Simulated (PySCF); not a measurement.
Gas-phase reaction: 3 C3H6 (cyclic) + C6H6 ⇌ 3 C5H8 (cyclic)

Method: PySCF energies plus ideal-gas RRHO corrections (1 bar). Table values come from the NASA 1993 polynomials. † marks an energy on the PBE0/def2-TZVP geometry and frequencies; other levels use their own. CCSD(T) freezes the core. 6-31G* has spherical d functions here. All species are closed-shell singlets. B3LYP is the form with VWN-RPA correlation. For this reaction the table lies outside the span of B3LYP, M06-2X, MP2, r2SCAN, ωB97M-V, ωB97X-V in their largest bases here; which side is off was not settled. CCSD(T) isn't extrapolated to the basis-set limit. The harmonic model lacks anharmonicity and excited electronic states, which grow with temperature; levels with a mode under 35 cm⁻¹ are left out. The table's entry may be an old estimate for C5H8 (cyclic) (not checked at source).

```
level               ΔH°(298 K), kJ  minus table  ΔG°(1400 K), kJ
------------------  --------------  -----------  ---------------
table                       -141.1            -             10.5
B3LYP/6-31G*                -112.4         28.7             37.5
BLYP/def2-TZVP†              -72.7         68.4             79.8
CCSD(T)/def2-SVP†           -144.2         -3.1              8.3
HF/def2-TZVP†               -112.6         28.5             39.9
r2SCAN/def2-TZVP†            -99.2         41.9             53.3
ωB97M-V/def2-TZVP†          -126.5         14.6             26.1
```
